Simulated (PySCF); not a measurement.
Gas-phase reaction: WO3 + 2 HO2 ⇌ WO2(OH)2 + 3 O

Energies from PySCF, thermal terms from the rigid-rotor harmonic-oscillator model, ideal gas at 1 bar. † marks an energy on the PBE0/def2-TZVP geometry and frequencies. CCSD(T) freezes the core. Open shells (unrestricted): HO2 (multiplicity 2), O (multiplicity 3, electronic degeneracy 9); the rest are closed-shell singlets. Spin-orbit splitting is ignored; it lowers the true energy and changes the entropy of O. W: scalar-relativistic def2 core potential, no spin-orbit coupling. No R ln 2 is added for the mirror-image form of WO2(OH)2. CCSD(T) isn't extrapolated to the basis-set limit; its ΔH°(298 K) is 60.5 kJ in def2-SVP and 91.2 kJ in def2-TZVPP. The harmonic model lacks anharmonicity and excited electronic states, which grow with temperature; levels with a mode under 35 cm⁻¹ are left out. Warning, large T1 diagnostic: WO2(OH)2, WO3 (CCSD(T)/def2-SVP†, CCSD(T)/def2-TZVPP†).

ΔH° and ΔS° at 298 K: CCSD(T)/def2-SVP† 60 kJ, 77 J/K; CCSD(T)/def2-TZVPP† 91 kJ, 77 J/K; HF/def2-TZVP† -459 kJ, 77 J/K; M06-2X/def2-TZVP† 120 kJ, 77 J/K.

Problem. With the heat capacities included, give log10 K (1 bar) at 500, 800, 1000, 1800, 2500 K from CCSD(T)/def2-SVP†, CCSD(T)/def2-TZVPP†, HF/def2-TZVP†, M06-2X/def2-TZVP†.

Solution. 
| T (K) | CCSD(T)/def2-SVP† | CCSD(T)/def2-TZVPP† | HF/def2-TZVP† | M06-2X/def2-TZVP† |
|---|---|---|---|---|
| 500 | -2.1 | -5.3 | 52.2 | -8.3 |
| 800 | 0.8 | -1.2 | 34.7 | -3.1 |
| 1000 | 1.8 | 0.2 | 29.0 | -1.3 |
| 1800 | 4.0 | 3.1 | 19.0 | 2.2 |
| 2500 | 4.9 | 4.2 | 15.7 | 3.6 |
